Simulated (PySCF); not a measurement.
Gas-phase reaction: GaI₃ + 2 GaCl ⇌ 3 GaI + 2 Cl

Computed with PySCF and rigid-rotor harmonic-oscillator thermochemistry at 1 bar. † marks an energy on the PBE0/def2-TZVP geometry and frequencies. MP2 and CCSD(T) freeze the core. Open shells (unrestricted): Cl (multiplicity 2, electronic degeneracy 6); the rest are closed-shell singlets. Spin-orbit splitting is ignored; it lowers the true energy and changes the entropy of Cl. I: scalar-relativistic def2 core potential, no spin-orbit coupling. Ga: all electrons, no relativistic terms. MP2 isn't extrapolated to the basis-set limit; its ΔH°(298 K) is 638.4 kJ in def2-SVP and 692.0 kJ in def2-TZVPP. CCSD(T) isn't extrapolated to the basis-set limit; its ΔH°(298 K) is 595.6 kJ in def2-SVP and 641.2 kJ in def2-TZVPP. The harmonic model lacks anharmonicity and excited electronic states, which grow with temperature; levels with a mode under 35 cm⁻¹ are left out. Soft modes under 120 cm⁻¹ make the harmonic entropy rough for GaI₃.

```csv
level,"ΔE electronic, kJ","ΔH°(298 K), kJ","ΔS°(298 K), J/K","ΔG°(2500 K), kJ"
CCSD(T)/def2-SVP†,598,596,250,-21
MP2/def2-SVP†,641,638,250,21
PBE0/def2-QZVP†,641,638,250,21
r2SCAN/def2-TZVP†,664,661,250,44
ωB97M-V/def2-TZVP†,652,650,250,33
```
ΔH° is lowest at CCSD(T)/def2-SVP† and highest at r2SCAN/def2-TZVP†. No reference value is set beside these.
